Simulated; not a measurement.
A relaxation of cell and atoms of Mo2N (I4_1/amd, 6 atoms in the cell) with the program.

Level of theory: PBEsol, default PAW files made with PBE (plane waves).

The change in words: atoms on their sites; basis.ecutwfc: 420 eV → 355 eV; relax: default → cell and atoms. Reference geometry:
```
Mo2N
1.0
   -2.13417     2.13417     3.98701
    2.13417    -2.13417     3.98701
    2.13417     2.13417    -3.98701
Mo N
4 2
Cartesian
  0.00000   2.13417   3.93303
  0.00000   0.00000   1.88953
  0.00000   0.00000   6.08450
  0.00000   2.13417   0.10398
  2.13417   0.00000   1.99351
  0.00000   0.00000   3.98701
```

Reference input (self-consistent single point, DFT, PBEsol, plane waves, default PAW files made with PBE): basis.ecutwfc = 420 eV; kpoints.mp_grid.grid = 5 5 5; hamiltonian.xc = pbesol; hamiltonian.pseudopotentials = {kind: paw} (the program's default PAW files); scf.occupations.method = gaussian; scf.occupations.width = 0.1 eV. This run's input differs from it in these lines:

Input for the program:
```diff
@@ -6,3 +6,3 @@
   atoms:
-    - { symbol: Mo, position: [0.993230, 0.493230, 0.500000] }
+    - { symbol: Mo, position: [0.986960, 0.486960, 0.500000] }
     - { symbol: Mo, position: [0.236960, 0.236960, 0.000000] }
@@ -13,3 +13,3 @@
 basis:
-  ecutwfc: 420.0
+  ecutwfc: 355.0
 kpoints:
@@ -21,2 +21,4 @@
   occupations: { method: gaussian, width: 0.1 }
+relax:
+  cell: {}
 output:
```

The program printed (abridged):

```
   [... SCF lines of the steps left out ...]
relax step   1: F+E_penalty+E_count = -20349.11906995 eV  Δ(F+E_penalty+E_count) = +0.000e0 eV  max|allowed force component| = 3.002e-1 eV/Å  Δτ_max = 0.0000 Å  P = -9.615 GPa  Ω = 72.638 Å³  (6 SCF iters, dr2 threshold 1.00e-7 eV, accepted)
relax step   2: F+E_penalty+E_count = -20349.19080209 eV  Δ(F+E_penalty+E_count) = -7.173e-2 eV  max|allowed force component| = 2.420e-1 eV/Å  Δτ_max = 0.0117 Å  P = +7.607 GPa  Ω = 68.987 Å³  energy of the carried Pulay correction = +5.193e-2 eV  [...]
   [... lines left out ...]
relax step   6: F+E_penalty+E_count = -20349.19189613 eV  Δ(F+E_penalty+E_count) = -1.284e-3 eV  max|allowed force component| = 5.542e-4 eV/Å  Δτ_max = 0.0003 Å  P = -0.011 GPa  Ω = 70.573 Å³  energy of the carried Pulay correction = +1.181e-3 eV  [...]
relax step   7: F+E_penalty+E_count = -20349.19044073 eV  Δ(F+E_penalty+E_count) = +1.455e-3 eV  max|allowed force component| = 6.200e-4 eV/Å  Δτ_max = 0.0000 Å  P = -0.023 GPa  Ω = 70.573 Å³  stress off target by 3.00e-2 GPa  SCF on the basis [...]
basis re-selected at this cell: Δ(F+E_penalty+E_count) = +1.455e-3 eV, ΔP = -0.013 GPa vs the last step
the relaxation is at rest under the 16 symmetry operations that the run kept from its start: a minimum is not shown …
Stability not checked: this state was not tested for a lower state beside it, because too few of the mixer's solves of this state at the end of the SCF gave a …
Free energy (F): -20349.190441 eV
Internal energy: -20349.161520 eV  (E = F + TS)
   [... lines left out ...]
Fermi energy:    21.373544 eV
  cell:  # Å, volume = 70.5732 Å³
   [... lines left out ...]
    - { symbol: Mo, position: [0.23866514331091074, 0.23866514331091074, -1.0068378398708458e-34] }
    - { symbol: Mo, position: [0.7613348566890893, 0.7613348566890893, -1.5179252581433734e-34] }
    - { symbol: Mo, position: [0.5113348566890893, 0.011334856689089205, 0.49999999999999994] }
    - { symbol: N, position: [0.25, 0.75, 0.5] }
    - { symbol: N, position: [0.5, 0.5, 2.6011322767122593e-34] }
```

The run converged.  The full log also holds: “iter 5 did not close the SCF: its close was put off for the readings that it lacked (scf_convergence_deferred on its scf_iter line)”. The full log also holds: “iter 5 did not close the SCF: its close was put off for the readings that it lacked (scf_convergence_deferred on its scf_iter line)”.

Summary of the result:
| Property | Result |
|---|---|
| Free energy E − TS (on the zero of these files) | -20349.1904 eV |
| Fermi level (on the code's own zero) | 21.37 eV |
| Pressure | -0.02 GPa |
| Final cell | a = b = c = 4.9604 Å, α = β = 129.65°, γ = 73.97° |
| Final volume per atom | 11.76 Å³ |
| Relaxation steps | 7 |

The starting cell comes from a database of computed structures (which also holds hypothetical and non-ambient phases and stackings), without a prior relaxation at this level. Its lattice was rescaled by up to half a per cent. Spin polarisation is off. The relaxation keeps the symmetry of its start, so its end need not be a minimum. The program's pressure includes its estimate of the finite-basis (Pulay) stress. Without the estimate this run gives -2.35 GPa. The cutoff lies below the one recommended for these files.
